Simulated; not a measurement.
A set of related cells and their band gap.

Cell A: TiO2 (rutile, P4₂/mnm), 48 atoms in the cell, the relaxed perfect crystal repeated, atoms not moved again; spin state with PBE: run without spin, k-point mesh 7×4×1 on the run's own vectors.

Cell B: a supercell of 48 sites of TiO2 (rutile, P4₂/mnm) with two times F on an O site (2 Mg at 1.99 Å and 1 Ti at 2.12 Å); Mg on a Ti site (4 F at 1.98 Å and 2 O at 2.08 Å); Mg on a Ti site (6 F at 1.97–1.99 Å) and more; the closest two of these centres are 2.0 Å apart, the farthest 3.6 Å; spin state with PBE: run without spin, k-point mesh 7×4×1.
```xyz
48
Lattice="2.9639 0.0000 0.0000 0.0000 6.5667 0.0000 0.0000 0.0000 26.2666" Properties=species:S:1:pos:R:3 pbc="T T T"
Ti     0.0000     0.0000     3.2884
Ti     1.4819     0.0000     0.0000
O      1.4819     6.5667     4.5315
O      1.4819     0.0000     1.9836
O      0.0000     4.5555     3.2661
O      0.0000     2.0112     3.2661
Ti     0.0000     3.2833     0.0000
Ti     1.4819     3.2833     3.2254
O      1.4819     3.2833     1.2706
O      1.4819     3.2833     5.2624
O      0.0000     1.2913     0.0000
O      0.0000     5.2754     0.0000
Ti     0.0000     0.0000     9.8857
Ti     1.4819     0.0000     6.6056
O      1.4819     6.5667    11.0529
O      1.4819     0.0000     8.5069
O      0.0000     4.5495     9.8327
O      0.0000     2.0171     9.8327
Ti     0.0000     3.2833     6.4731
Ti     1.4819     3.2833     9.6910
O      1.4819     3.2833     7.8126
F      1.4819     3.2833    11.8106
O      0.0000     1.2939     6.5268
O      0.0000     5.2728     6.5268
Ti     0.0000     0.0000    16.3809
Mg     1.4819     0.0000    13.1333
O      1.4819     6.5667    17.7598
O      1.4819     0.0000    15.2137
O      0.0000     4.5495    16.4339
O      0.0000     2.0171    16.4339
Mg     0.0000     3.2833    13.1333
Ti     1.4819     3.2833    16.5757
F      1.4819     3.2833    14.4560
O      1.4819     3.2833    18.4541
F      0.0000     1.3165    13.1333
F      0.0000     5.2502    13.1333
Ti     0.0000     0.0000    22.9782
Ti     1.4819     0.0000    19.6610
O      1.4819     6.5667    24.2830
O      1.4819     0.0000    21.7351
O      0.0000     4.5555    23.0005
O      0.0000     2.0112    23.0005
Ti     0.0000     3.2833    19.7935
Ti     1.4819     3.2833    23.0412
O      1.4819     3.2833    21.0042
O      1.4819     3.2833    24.9960
O      0.0000     1.2939    19.7398
O      0.0000     5.2728    19.7398
```

Cell C: a supercell of 48 sites of TiO2 (rutile, P4₂/mnm) with F on an O site (3 Ti at 2.04–2.33 Å); Mg on a Ti site (4 F at 1.97 Å and 2 O at 2.09–2.11 Å); Mg on a Ti site (2 O at 1.98 Å and 4 F at 1.99–2.03 Å); F on an O site (2 Mg at 2.03 Å and 1 Ti at 2.03 Å) and more; the closest two of these centres are 2.0 Å apart, the farthest 6.8 Å; spin state with PBE: run without spin, k-point mesh 7×4×1.
```yaml
crystal:
  lattice:
    - [2.96385, 0.00000, 0.00000]
    - [0.00000, 6.56666, 0.00000]
    - [0.00000, 0.00000, 26.26664]
  atoms:
    - { symbol: Ti, position: [0.00000, 0.00000, 0.12519] }
    - { symbol: Ti, position: [0.50000, 0.00000, 0.99979] }
    - { symbol: O, position: [0.50000, 0.00000, 0.17192] }
    - { symbol: O, position: [0.50000, 0.00000, 0.07499] }
    - { symbol: O, position: [0.00000, 0.69283, 0.12364] }
    - { symbol: O, position: [0.00000, 0.30717, 0.12364] }
    - { symbol: Ti, position: [0.00000, 0.50000, 0.99675] }
    - { symbol: Ti, position: [0.50000, 0.50000, 0.11812] }
    - { symbol: O, position: [0.50000, 0.50000, 0.04687] }
    - { symbol: O, position: [0.50000, 0.50000, 0.19943] }
    - { symbol: O, position: [0.00000, 0.19751, 0.99955] }
    - { symbol: O, position: [0.00000, 0.80249, 0.99955] }
    - { symbol: Ti, position: [0.00000, 0.00000, 0.37704] }
    - { symbol: Ti, position: [0.50000, 0.00000, 0.25289] }
    - { symbol: O, position: [0.50000, 0.00000, 0.42089] }
    - { symbol: O, position: [0.50000, 0.00000, 0.32223] }
    - { symbol: O, position: [0.00000, 0.69673, 0.37240] }
    - { symbol: O, position: [0.00000, 0.30327, 0.37240] }
    - { symbol: Ti, position: [0.00000, 0.50000, 0.24201] }
    - { symbol: Ti, position: [0.50000, 0.50000, 0.38406] }
    - { symbol: F, position: [0.50000, 0.50000, 0.29521] }
    - { symbol: O, position: [0.50000, 0.50000, 0.45005] }
    - { symbol: O, position: [0.00000, 0.20172, 0.24788] }
    - { symbol: O, position: [0.00000, 0.79828, 0.24788] }
    - { symbol: Ti, position: [0.00000, 0.00000, 0.62420] }
    - { symbol: Mg, position: [0.50000, 0.00000, 0.50031] }
    - { symbol: O, position: [0.50000, 0.00000, 0.67713] }
    - { symbol: O, position: [0.50000, 0.00000, 0.58061] }
    - { symbol: O, position: [0.00000, 0.69299, 0.62692] }
    - { symbol: O, position: [0.00000, 0.30701, 0.62692] }
    - { symbol: Mg, position: [0.00000, 0.50000, 0.50012] }
    - { symbol: Ti, position: [0.50000, 0.50000, 0.63023] }
    - { symbol: F, position: [0.50000, 0.50000, 0.55276] }
    - { symbol: O, position: [0.50000, 0.50000, 0.70302] }
    - { symbol: F, position: [0.00000, 0.19758, 0.50278] }
    - { symbol: F, position: [0.00000, 0.80242, 0.50278] }
    - { symbol: Ti, position: [0.00000, 0.00000, 0.87480] }
    - { symbol: Ti, position: [0.50000, 0.00000, 0.74866] }
    - { symbol: O, position: [0.50000, 0.00000, 0.92469] }
    - { symbol: O, position: [0.50000, 0.00000, 0.82796] }
    - { symbol: O, position: [0.00000, 0.69370, 0.87540] }
    - { symbol: O, position: [0.00000, 0.30630, 0.87540] }
    - { symbol: Ti, position: [0.00000, 0.50000, 0.75221] }
    - { symbol: Ti, position: [0.50000, 0.50000, 0.87427] }
    - { symbol: O, position: [0.50000, 0.50000, 0.79961] }
    - { symbol: O, position: [0.50000, 0.50000, 0.95060] }
    - { symbol: O, position: [0.00000, 0.19742, 0.75211] }
    - { symbol: O, position: [0.00000, 0.80258, 0.75211] }
```

Computed with an electronic-structure code (plane waves, PAW), the program's default PAW set, cutoff 420 eV, 500 eV for r2SCAN. The structures are at rest with PBE, within the held lattices; other levels are single points on them. HSE06 runs on coarser k-point meshes, which give the PBE gaps of the finer ones within 0.03 eV. Neutral cells; Fermi-Dirac smearing of at most 0.05 eV in the solids, energies taken to zero width. The lattices are those relaxed with PBE, so at other levels the solids can be strained, which adds to the spread. Larger cells are relaxed from a start prepared with the learned potential CHGNet, on a coarser mesh till forces fall under 0.03 eV/Å, which some starts already meet. No structure search was made; lower ones may exist. No correction for cell size. A dispersion term ran beside these levels; it doesn't touch the electrons. Gaps are highest filled to lowest empty Kohn-Sham level on the run's k-point mesh, states of defects and surfaces included; edges off the mesh make the true gap smaller, and under 0.08 eV counts as none; a gap is called direct where the least direct separation is within 0.02 eV of it.

What does PBE give for the band gap of each cell (eV)?


```json
[
 {"cell": "A", "PBE": "1.86"},
 {"cell": "B", "PBE": "1.82"},
 {"cell": "C", "PBE": "1.52"}
]
```

With PBE the value is lowest for C and highest for A.

Does the picture change with the functional?


```json
[
 {"cell": "A", "r2SCAN": "2.19", "HSE06": "3.34"},
 {"cell": "B", "r2SCAN": "2.15", "HSE06": "3.30"},
 {"cell": "C", "r2SCAN": "1.79", "HSE06": "2.88"}
]
```

With r2SCAN the value is lowest for C and highest for A. With HSE06 the value is lowest for C and highest for A.

The program is a code for electronic structure.
